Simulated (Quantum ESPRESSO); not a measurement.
```yaml
crystal:
  lattice:
    - [4.64768, 0.00000, 0.00000]
    - [0.00000, 5.48609, 0.00000]
    - [0.00000, 0.00000, 5.48609]
  atoms:
    - { symbol: Na, position: [0.50000, 0.00000, 0.00000] }
    - { symbol: K, position: [0.00000, 0.50000, 0.00000] }
    - { symbol: K, position: [0.00000, 0.00000, 0.50000] }
    - { symbol: I, position: [0.50000, 0.50000, 0.50000] }
    - { symbol: O, position: [0.00000, 0.00000, 0.00000] }
```
The cell was made here from a computed Materials Project entry: one of 3 K replaced by Na, cell and atoms relaxed (PBE without dispersion, pw.x of a modified build of Quantum ESPRESSO, symmetry kept). The parent is K3IO in Pm-3m; whether this form has been observed was not checked. The swapped cell is a model, not a known phase. Stability against distortions was not tested.

A lattice sum over point charges, one formal value an element (K +1, I -1, O -2, Na +1), with no Sternheimer factor, costs far less than a self-consistent run. Taken along the main axis of each site's self-consistent tensor, it gives:

```
site            V along that axis, point charges (a.u.)
--------------  ---------------------------------------
Na (atom 1)                                      -0.077
K (atoms 2, 3)                                   -0.033
I (atom 4)                                       -0.001
O (atom 5)                                        0.018
```

Problem. How do the values of a PBE PAW density (pw.x of Quantum ESPRESSO, JTH datasets) with the all-electron reconstruction of Petrilli and co-workers compare?

Solution. 
```json
[
 {"site": "Na", "Vzz, PAW (a.u.)": "-0.464", "PAW over point charges": "6.0"},
 {"site": "K", "Vzz, PAW (a.u.)": "-0.625", "PAW over point charges": "19"},
 {"site": "I", "Vzz, PAW (a.u.)": "-0.521", "PAW over point charges": "–"},
 {"site": "O", "Vzz, PAW (a.u.)": "0.308", "PAW over point charges": "17"}
]
```
  Cores are frozen. Against all-electron runs on small test molecules, this scheme's |Vzz| missed by +10 % on K, −2 to +6 % on O. Na, I had no test against all-electron runs. Spin–orbit coupling is left out, a limit on I.
